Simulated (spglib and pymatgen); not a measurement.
NbVCo: one structure

Given:

```xyz
12
Lattice="8.0539 0.0000 0.0000 0.0000 2.4644 4.1621 0.0000 -2.4644 4.1621" Properties=species:S:1:pos:R:3 pbc="T T T"
Nb     5.5075     0.0000     5.5871
Nb     2.5464     0.0000     5.5871
Nb     6.4728     0.0000     2.8374
Nb     1.5811     0.0000     2.8374
V      4.0270     0.0000     1.3027
V      0.0000    -1.2276     4.9021
V      0.0000     1.2276     4.9021
V      0.0000     0.0000     6.9343
Co     5.9845     0.0000     0.0020
Co     2.0695     0.0000     0.0020
Co     4.0270     1.2148     3.3645
Co     4.0270    -1.2148     3.3645
```

**Question.** Reduce this cell to its standard setting and name the space group.

**Answer.** Orthorhombic, point group mm2, Pearson symbol oS24; the primitive cell holds 12 atoms. Sites, in one of the equivalent choices of origin:

Space group Amm2 (No. 38); a = 8.0539 Å, b = 4.9288 Å, c = 8.3241 Å, α = 90.00°, β = 90.00°, γ = 90.00°

| atom | site | symmetry | x | y | z |
|---|---|---|---|---|---|
| Nb | 4c | .m. | 0.3162 | 0.0000 | 0.6712 |
| Nb | 4c | .m. | 0.1963 | 0.0000 | 0.3409 |
| V | 2b | mm2 | 0.5000 | 0.5000 | 0.6565 |
| V | 4d | m.. | 0.0000 | 0.2509 | 0.0889 |
| V | 2a | mm2 | 0.0000 | 0.0000 | 0.8330 |
| Co | 4c | .m. | 0.2570 | 0.0000 | 0.0002 |
| Co | 4e | m.. | 0.5000 | 0.2465 | 0.4042 |

The structure is the DFT-relaxed one (GGA, GGA+U or r2SCAN) of Materials Project entry mp-1220522. By spglib and pymatgen, symprec 0.01 Å.
